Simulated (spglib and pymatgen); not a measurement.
CsYMnSe$_{3}$ in Cmcm

Space group Cmcm (No. 63); a = 4.256 Å, b = 16.150 Å, c = 11.099 Å, α = 90.00°, β = 90.00°, γ = 90.00°

```csv
atom,site,symmetry,x,y,z
Cs,4c,m2m,0.0000,0.2572,0.2500
Y,4a,2/m..,0.0000,0.0000,0.0000
Mn,4c,m2m,0.0000,0.5372,0.2500
Se,8f,m..,0.0000,0.6160,0.0576
Se,4c,m2m,0.0000,0.0545,0.7500
```

Q: Generate every atomic position in the conventional cell.

A: 24 atoms, in fractional coordinates:

```csv
atom,x,y,z
Cs,0.0000,0.2572,0.2500
Cs,0.0000,0.7428,0.7500
Cs,0.5000,0.2428,0.7500
Cs,0.5000,0.7572,0.2500
Y,0.0000,0.0000,0.0000
Y,0.0000,0.0000,0.5000
Y,0.5000,0.5000,0.0000
Y,0.5000,0.5000,0.5000
Mn,0.0000,0.4628,0.7500
Mn,0.0000,0.5372,0.2500
Mn,0.5000,0.0372,0.2500
Mn,0.5000,0.9628,0.7500
Se,0.0000,0.3840,0.5576
Se,0.0000,0.3840,0.9424
Se,0.0000,0.6160,0.0576
Se,0.0000,0.6160,0.4424
Se,0.5000,0.1160,0.0576
Se,0.5000,0.1160,0.4424
Se,0.5000,0.8840,0.5576
Se,0.5000,0.8840,0.9424
Se,0.0000,0.0545,0.7500
Se,0.0000,0.9455,0.2500
Se,0.5000,0.4455,0.2500
Se,0.5000,0.5545,0.7500
```

Structure: Materials Project mp-1213646, relaxed with DFT. Worked out with spglib and pymatgen to 0.01 Å.
